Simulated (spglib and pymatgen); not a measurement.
Simulated powder pattern, Cu Kα1, λ = 1.54056 Å (kinematic, ideal powder, no thermal factors, no anomalous dispersion; the 14 strongest lines at most, above 1 %, up to 2θ = 90°):

| 2θ (°) | I/Imax (%) |
|---|---|
| 15.24 | 11 |
| 23.23 | 15 |
| 26.55 | 8.2 |
| 30.75 | 24 |
| 35.29 | 23 |
| 35.57 | 100 |
| 44.70 | 4.3 |
| 44.93 | 8.6 |
| 47.49 | 15 |
| 54.68 | 19 |
| 63.51 | 19 |
| 66.77 | 22 |
| 66.95 | 16 |
| 88.62 | 8.0 |

Which structure gives this pattern?
(A) HgTe, P3₂21 (No. 154), a = b = 4.6629 Å, c = 10.4080 Å, α = β = 90.00°, γ = 120.00°
(B) Ca3Hg2, P4/mbm (No. 127), a = b = 8.5333 Å, c = 4.1647 Å, α = β = γ = 90.00°
(C) CaHg3, P6₃/mmc (No. 194), a = b = 6.7085 Å, c = 5.0830 Å, α = β = 90.00°, γ = 120.00°
(D) Ca2Hg, Pnma (No. 62), a = 7.7415 Å, b = 5.0065 Å, c = 9.7429 Å, α = β = γ = 90.00°

C, CaHg3, P6₃/mmc (No. 194), a = b = 6.7085 Å, c = 5.0830 Å, α = β = 90.00°, γ = 120.00°

Other candidates: HgTe, DFT-relaxed, Materials Project mp-1071269; Ca2Hg, DFT-relaxed, Materials Project mp-1103139; Ca3Hg2, DFT-relaxed, Materials Project mp-11288.

Structure: Materials Project mp-863648, relaxed with DFT. By spglib and pymatgen, symprec 0.01 Å.
